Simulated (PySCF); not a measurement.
Gas-phase reaction: 2 GaNH₂ + 6 HF ⇌ Ga₂F₆ + 4 H₂ + N₂H₂

Computed with PySCF and rigid-rotor harmonic-oscillator thermochemistry at 1 bar. † marks an energy on the PBE0/def2-TZVP geometry and frequencies. MP2 and CCSD(T) freeze the core. All species are closed-shell singlets. B3LYP is the form with VWN-RPA correlation. Ga: all electrons, no relativistic terms. GaNH₂, Ga₂F₆: computed as isolated molecules; such fragments, hydroxides, amides, oligomers or adducts are transient or little studied in the gas. MP2 isn't extrapolated to the basis-set limit. CCSD(T) isn't extrapolated to the basis-set limit.

```csv
level,"ΔH°(298 K), kJ"
B3LYP/def2-TZVP†,[?]
CCSD(T)/def2-SVP†,-477
M06-2X/def2-TZVP†,-419
MP2/def2-TZVPP†,-357
PBE0/def2-QZVP†,[?]
PBE0/def2-SVP†,-422
r2SCAN/def2-TZVP†,[?]
```

Problem. Fill in the missing entries.

Solution. 
- B3LYP/def2-TZVP†, ΔH°(298 K), kJ: -314
- PBE0/def2-QZVP†, ΔH°(298 K), kJ: -268
- r2SCAN/def2-TZVP†, ΔH°(298 K), kJ: -411
